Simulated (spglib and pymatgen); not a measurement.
Space group Imm2 (No. 44); a = 4.3699 Å, b = 20.6624 Å, c = 7.6093 Å, α = 90.00°, β = 90.00°, γ = 90.00°

```
atom  site  symmetry       x       y       z
----  ----  --------  ------  ------  ------
Lu      2a       mm2  0.0000  0.0000  0.4657
Lu      4d       m..  0.0000  0.3330  0.4642
Lu      2b       mm2  0.5000  0.0000  0.0485
Lu      4d       m..  0.0000  0.1665  0.5421
Ge      4d       m..  0.0000  0.0657  0.8484
Ge      4d       m..  0.0000  0.2370  0.1591
Ge      4d       m..  0.5000  0.0921  0.3456
Pd      4d       m..  0.0000  0.1051  0.1744
Pd      4d       m..  0.5000  0.2319  0.3317
Pd      4d       m..  0.0000  0.4274  0.1785
```

**Question.** Decompose the zone-centre vibrations into irreducible representations and say which are IR or Raman active.

**Answer.** Point group mm2, 18 atoms in the primitive cell, 54 modes. Γ = 18A1 + 8A2 + 10B1 + 18B2. Acoustic: A1 + B1 + B2. IR active: 17A1 + 9B1 + 17B2. Raman active: 17A1 + 8A2 + 9B1 + 17B2. Silent: none. (Labels as in phonopy's character tables, standard setting.)

Coordinates from mp-1106214 of the Materials Project (computed, not measured). Analysis: spglib and pymatgen, 0.01 Å.
